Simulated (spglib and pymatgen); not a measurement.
Space group P-31c (No. 163); a = b = 5.0746 Å, c = 9.2464 Å, α = β = 90.00°, γ = 120.00°

| atom | site | symmetry | x | y | z |
|---|---|---|---|---|---|
| Li | 2c | 3.2 | 0.3333 | 0.6667 | 0.2500 |
| Al | 2d | 3.2 | 0.6667 | 0.3333 | 0.2500 |
| Pd | 2b | -3.. | 0.0000 | 0.0000 | 0.0000 |
| F | 12i | 1 | 0.3725 | 0.0293 | 0.3609 |

Which lines does a powder of this crystal give with Cu Kα radiation (λ = 1.54184 Å)?

Simulated powder pattern, Cu Kα, λ = 1.54184 Å (kinematic, ideal powder, no thermal factors, no anomalous dispersion; the 30 strongest lines at most, above 1 %, up to 2θ = 90°):

```csv
2θ (°),d (Å),I/Imax (%),hkl
19.20,4.623,7.4,(0002)
20.21,4.395,46,(1 0 -1 0)
22.40,3.969,9.0,(1 0 -1 1)
28.01,3.185,100,(1 0 -1 2)
35.38,2.537,12,(1 1 -2 0)
40.56,2.224,36,(1 1 -2 2)+(2 -1 -1 2)
41.08,2.197,14,(2 0 -2 0)
44.27,2.046,18,(1 0 -1 4)
45.72,1.985,23,(2 0 -2 2)
53.64,1.709,34,(2 -1 -1 4)+(1 1 -2 4)
55.31,1.661,8.1,(2 1 -3 0)
57.90,1.593,4.3,(2 0 -2 4)
59.10,1.563,22,(3 -1 -2 2)+(2 1 -3 2)
60.03,1.541,1.8,(0006)
63.51,1.465,14,(3 0 -3 0)
63.64,1.462,1.1,(3 -1 -2 3)+(2 1 -3 3)
64.03,1.454,7.8,(1 0 -1 6)
67.01,1.396,1.8,(3 0 -3 2)
69.71,1.349,6.5,(2 1 -3 4)+(3 -1 -2 4)
71.65,1.317,2.8,(2 -1 -1 6)+(1 1 -2 6)
74.84,1.269,1.8,(2 2 -4 0)
75.33,1.262,5.8,(2 0 -2 6)
77.08,1.237,1.4,(3 0 -3 4)
78.12,1.223,3.2,(4 -2 -2 2)+(2 2 -4 2)
78.47,1.219,1.7,(3 1 -4 0)
81.70,1.179,8.9,(3 1 -4 2)+(4 -1 -3 2)
83.67,1.156,1.8,(0008)
86.06,1.130,7.7,(2 1 -3 6)+(3 -1 -2 6)
87.21,1.118,1.8,(1 0 -1 8)
87.76,1.112,7.0,(2 2 -4 4)+(4 -2 -2 4)
```

The structure is the DFT-relaxed one (GGA, GGA+U or r2SCAN) of Materials Project entry mp-9055. Analysis: spglib and pymatgen, 0.01 Å.
